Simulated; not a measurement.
The gradient vanishes at this geometry of C4B.

```xyz
5

B     -1.7595    -0.1793    -0.0001
C     -0.5723     0.6695    -0.0003
C     -0.4254    -0.7712     0.0004
C      0.7294     0.0743     0.0001
C      2.0277     0.2066    -0.0001
```
Charge 0, spin multiplicity 2.

Question: Is this stationary point a minimum or a saddle point for PBE0-D3(BJ)/def2-TZVP, unrestricted as run? Give the evidence from the Hessian.

Answer: Minimum. Modes (cm⁻¹): 144, 249, 482, 629, 790, 1120 (the lowest ones). The finite-difference Hessian keeps the D3 coordination weights fixed. Another start of this set ends 34.8 kcal/mol lower at this level (a linear chain B–C–C–C–C; C∞v). At this point <S²> = 0.76.  The multiplicity was held at 2; other spin states were not compared, and one may lie lower.
